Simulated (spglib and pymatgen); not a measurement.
Simulated powder pattern, Cu Kα1, λ = 1.54056 Å (kinematic, ideal powder, no thermal factors, no anomalous dispersion; the 14 strongest lines at most, above 1 %, up to 2θ = 90°):

| 2θ (°) | I/Imax (%) |
|---|---|
| 10.63 | 36 |
| 11.12 | 100 |
| 13.82 | 10 |
| 13.83 | 10 |
| 22.31 | 6.3 |
| 26.47 | 6.3 |
| 33.16 | 5.5 |
| 35.38 | 5.3 |
| 36.07 | 6.6 |
| 39.17 | 6.0 |
| 41.29 | 5.4 |
| 43.50 | 7.8 |
| 45.21 | 8.3 |
| 45.23 | 8.3 |

Q: Which structure gives this pattern?
A) CdI2, R-3m, hexagonal axes (No. 166), a = b = 4.2958 Å, c = 43.7998 Å, α = β = 90.00°, γ = 120.00°
B) WI2, Cmce (No. 64), a = 16.6301 Å, b = 12.8027 Å, c = 12.7940 Å, α = β = γ = 90.00°
C) SnI2, P4₂/mnm (No. 136), a = b = 7.5839 Å, c = 4.6195 Å, α = β = γ = 90.00°
D) WO3, Pmma (No. 51), a = 7.7203 Å, b = 3.8597 Å, c = 3.8668 Å, α = β = γ = 90.00°

A: B, WI2, Cmce (No. 64), a = 16.6301 Å, b = 12.8027 Å, c = 12.7940 Å, α = β = γ = 90.00°

Other candidates: WO3, DFT-relaxed, Materials Project mp-715923; SnI2, DFT-relaxed, Materials Project mp-978846; CdI2, DFT-relaxed, Materials Project mp-568233.

Structure: Materials Project mp-1207889, relaxed with DFT. (spglib and pymatgen; tolerance 0.01 Å.)
